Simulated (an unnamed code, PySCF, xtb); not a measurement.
Precursor series Zr F-OH. Isolated molecules, 0 K electronic values unless said otherwise.

Quantity: redistribution energy (mixed species minus the weighted end members), in kJ/mol.

Level 1: frozen-core CCSD(T)/def2-TZVPP // r2SCAN-D4/def2-SVP (unnamed code)
Level 2: B3LYP-D3(BJ)/def2-TZVP // r2SCAN-D4/def2-SVP (PySCF)
Level 3: HF/def2-TZVPP // r2SCAN-D4/def2-SVP (unnamed code)
Level 4: GFN2-xTB (xtb)

```tsv
species	level 1	level 2	level 3	level 4
1 of 4 F replaced by OH: [Zr(F)3(OH)]	-7.80	-8.75	-9.03	-7.40
3 of 4 F replaced by OH: [Zr(F)(OH)3]	-8.14	-8.94	-8.83	-6.53
2 of 4 F replaced by OH: [Zr(F)2(OH)2]	-10.71	-11.89	-11.94	-9.20
```
